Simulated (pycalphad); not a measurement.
Computed with pycalphad from the COST 507 light-alloy database (1999), at 1 atm. The database dates from 1999; later assessments differ in places, in temperatures and in the compounds included. Amounts are mole fractions of atoms. Diffusion is slow at the low end, where real alloys seldom reach equilibrium.

Q: Give the equilibrium state of Al-67.9W (at.%) at 650 K.

A: bcc, fraction 0.629, with 96.1 W at.%; AL4W, fraction 0.371, with 20.0 W at.%.

Q: Give the equilibrium state of Al-67.9W (at.%) at 2225 K.

A: 
```
T = 2225.00 K, P = 101325 Pa, N = 1 mol of atoms
G = -144895 J/mol, H = 59341 J/mol, S = 91.79 J/(mol K)  (SER reference)
chemical potentials (J/mol): Al -154180, W -140506
phase             fraction      x(Al)       x(W)
BCC_A2              0.6183     0.0736     0.9264
LIQUID              0.3817     0.7216     0.2784
```

Database names, with the compositions (at.%) that they take in these runs: AL4W: Al 80 W 20. BCC_A2 is bcc.
